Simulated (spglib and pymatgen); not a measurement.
Space group P6₃/mmc (No. 194); a = b = 6.9728 Å, c = 5.8895 Å, α = β = 90.00°, γ = 120.00°

| atom | site | symmetry | x | y | z |
|---|---|---|---|---|---|
| Rb | 2d | -6m2 | 0.6667 | 0.3333 | 0.2500 |
| Ni | 2a | -3m. | 0.0000 | 0.0000 | 0.0000 |
| Cl | 6h | mm2 | 0.1573 | 0.3145 | 0.2500 |

Q: Treat the ions as point charges Rb +1, Ni +2, Cl -1: what are the Madelung potentials and the lattice sum per formula unit?

A: Ewald energy -34.93 eV per RbNiCl3 (-3370 kJ/mol). Potentials: Rb (2d) -8.14 V, Ni (2a) -15.96 V, Cl (6h) 9.93 V (zero of potential: the cell average). This is the point-charge term alone, without repulsion, polarisation or covalency.

The structure is the DFT-relaxed one (GGA, GGA+U or r2SCAN) of Materials Project entry mp-23486. By spglib and pymatgen, symprec 0.01 Å.
